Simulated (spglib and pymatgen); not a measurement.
**PrMgTl: one structure**

An unreduced description of a crystal follows.

```yaml
crystal:
  lattice:
    - [3.87575, 6.71300, 4.77153]
    - [7.75150, 0.00000, 0.00000]
    - [3.87575, 6.71300, 0.00000]
  atoms:
    - { symbol: Mg, position: [0.35820, 0.59975, 0.06504] }
    - { symbol: Mg, position: [0.35820, 0.35635, 0.55184] }
    - { symbol: Mg, position: [0.35820, 0.84315, 0.30844] }
    - { symbol: Pr, position: [0.85820, 0.59975, 0.23346] }
    - { symbol: Pr, position: [0.85820, 0.17473, 0.80844] }
    - { symbol: Pr, position: [0.85820, 0.02477, 0.38342] }
    - { symbol: Tl, position: [0.35820, 0.93308, 0.64178] }
    - { symbol: Tl, position: [0.85820, 0.59975, 0.80844] }
    - { symbol: Tl, position: [0.35820, 0.26641, 0.97511] }
```

Task: Determine the space group and list the independent atoms.

Result: Hexagonal, point group -6m2, Pearson symbol hP9; the primitive cell holds 9 atoms. Sites, in one of the equivalent choices of origin:

Space group P-62m (No. 189); a = b = 7.7515 Å, c = 4.7715 Å, α = β = 90.00°, γ = 120.00°

```tsv
atom	site	symmetry	x	y	z
Pr	3f	m2m	0.0000	0.5750	0.0000
Mg	3g	m2m	0.7566	0.7566	0.5000
Tl	2d	-6..	0.3333	0.6667	0.5000
Tl	1a	-62m	0.0000	0.0000	0.0000
```

The structure is the DFT-relaxed one (GGA, GGA+U or r2SCAN) of Materials Project entry mp-1205937. Worked out with spglib and pymatgen to 0.01 Å.
